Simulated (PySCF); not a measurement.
Gas-phase reaction: 3 SiH₄ + 3 C₆H₆ = c-Si₃H₆ + 6 C₃H₄ (propyne)

Computed with PySCF and rigid-rotor harmonic-oscillator thermochemistry at 1 bar. † marks an energy on the PBE0/def2-TZVP geometry and frequencies; other levels use their own. MP2 freezes the core. 6-31G* has spherical d functions here. All species are closed-shell singlets. B3LYP is the form with VWN-RPA correlation. c-Si₃H₆: computed as isolated molecules; such fragments, hydroxides, amides, oligomers or adducts are transient or little studied in the gas. MP2 isn't extrapolated to the basis-set limit; its ΔH°(298 K) is 1140.6 kJ in def2-SVP and 1096.9 kJ in def2-TZVPP. The harmonic model lacks anharmonicity and excited electronic states, which grow with temperature; levels with a mode under 35 cm⁻¹ are left out.

```csv
level,"ΔE electronic, kJ","ΔH°(298 K), kJ","ΔS°(298 K), J/K","ΔG°(800 K), kJ"
B3LYP/6-31G*,1141,1132,373,816
M06-2X/def2-TZVP†,1041,1033,369,722
MP2/def2-SVP†,1148,1141,369,829
PBE/def2-SVP,1166,1154,374,838
PBE0/def2-SVP†,1204,1197,369,885
r2SCAN/def2-TZVP†,1123,1115,369,804
```
ΔH° is lowest at M06-2X/def2-TZVP† and highest at PBE0/def2-SVP†. No reference value is set beside these.
